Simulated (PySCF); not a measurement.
Gas-phase reaction: 4 (H2SiO)3 → 6 H3SiOH + 3 Si2O2

Computed with PySCF and rigid-rotor harmonic-oscillator thermochemistry at 1 bar. † marks an energy on the PBE0/def2-TZVP geometry and frequencies; other levels use their own. MP2 freezes the core. 6-31G* has spherical d functions here. All species are closed-shell singlets. B3LYP is the form with VWN-RPA correlation. (H2SiO)3, H3SiOH, Si2O2: computed as isolated molecules; such fragments, hydroxides, amides, oligomers or adducts are transient or little studied in the gas. MP2 isn't extrapolated to the basis-set limit; its ΔH°(298 K) is 1830.8 kJ in def2-SVP and 1891.3 kJ in def2-TZVPP. The harmonic model lacks anharmonicity and excited electronic states, which grow with temperature; levels with a mode under 35 cm⁻¹ are left out. Internal rotation in H3SiOH is treated as a harmonic vibration of one conformer, which makes the entropy rough. Soft modes under 120 cm⁻¹ make the harmonic entropy rough for (H2SiO)3.

| level | ΔE electronic, kJ | ΔH°(298 K), kJ | ΔS°(298 K), J/K | ΔG°(1800 K), kJ |
|---|---|---|---|---|
| B3LYP/def2-TZVP† | 1756 | 1735 | 952 | 84 |
| HF/6-31G* | 1952 | 1925 | 966 | 240 |
| HF/def2-TZVP† | 2002 | 1981 | 952 | 330 |
| MP2/def2-SVP† | 1852 | 1831 | 952 | 180 |
| MP2/def2-TZVPP† | 1912 | 1891 | 952 | 240 |
| PBE/def2-SVP | 1658 | 1637 | 919 | 53 |
| PBE/def2-TZVP† | 1665 | 1644 | 952 | -7 |
| PBE0/def2-SVP† | 1788 | 1767 | 952 | 117 |
| LDA/def2-TZVP† | 1900 | 1880 | 952 | 229 |
| ωB97M-V/def2-TZVP† | 1821 | 1800 | 952 | 150 |
ΔH° is lowest at PBE/def2-SVP and highest at HF/def2-TZVP†. No reference value is set beside these.
